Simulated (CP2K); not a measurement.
Consider 3-isocyanopyridine at its PBE geometry (Å).

```xyz
12

C     3.4713    0.4417   -0.1728
N     2.2998    0.2621   -0.1154
C     0.9394    0.0310   -0.0453
C     0.0329    1.0982   -0.0106
C    -1.3243    0.7964    0.0562
C    -1.7185   -0.5449    0.0881
N    -0.8536   -1.5755    0.0574
C     0.4510   -1.2877   -0.0096
H     0.3971    2.1240   -0.0361
H    -2.0698    1.5900    0.0829
H    -2.7763   -0.8100    0.1412
H     1.1511   -2.1254   -0.0360
```

Method: CP2K XAS_TDP, all-electron GAPW, PBEh(45%), aug-cc-pVDZ, TDA, no relativity.

Question: Where do the N K-edge lines lie, and how strong are they?

Leading lines: N2 396.89 eV and N7 394.81 eV. The leading line of an atom is its first one with 35 % of the strongest within 2.5 eV of its lowest line over the strength cut. 

The first six lines of each atom with a strength over 0.0015:

| atom | energy (eV) | states | strength, one atom |
| --- | --- | --- | --- |
| N2 (bonded to 2 C) | 396.89 | 1 | 0.0256 |
|  | 397.11 | 1 | 0.0400 |
|  | 399.00 | 1 | 0.0032 |
|  | 399.45 | 1 | 0.0184 |
|  | 401.62 | 1 | 0.0067 |
|  | 402.47 | 1 | 0.0026 |
| N7 (bonded to 2 C) | 394.81 | 1 | 0.0521 |
|  | 400.49 | 1 | 0.0044 |
|  | 400.66 | 1 | 0.0039 |
|  | 402.44 | 1 | 0.0052 |
|  | 402.56 | 1 | 0.0027 |
|  | 402.60 | 1 | 0.0016 |

Lines are vertical, at one geometry, with no vibrational structure. Without a correction of the core level, line positions, and the gaps between valence and Rydberg lines, follow the share of exact exchange. At this level such K lines come out 3 to 6 eV under measured ones. These values hold no scalar relativity, about 0.2 eV for N 1s. Rydberg lines, and the discretised continuum above threshold, depend on the basis and the box.

Run time: 3 min on 2 threads of Arm Neoverse N1, shared host (CP2K, core-level spectrum, PBEh(45%), all-electron, C6H4N2, 12 atoms, basis aug-cc-pVDZ).

[Banner, clock and machine lines of the logs are left out without a mark of their own.]

[Logs are printed without paths, hosts, clocks, repeated set-up lines and the standing remarks that a program may print on its own settings, such as how far it seeks lower states.]

[Hosts, paths, dates, database ids (printed as entryN), source tags and the programs' standing remarks are cut or masked in the printed files.]
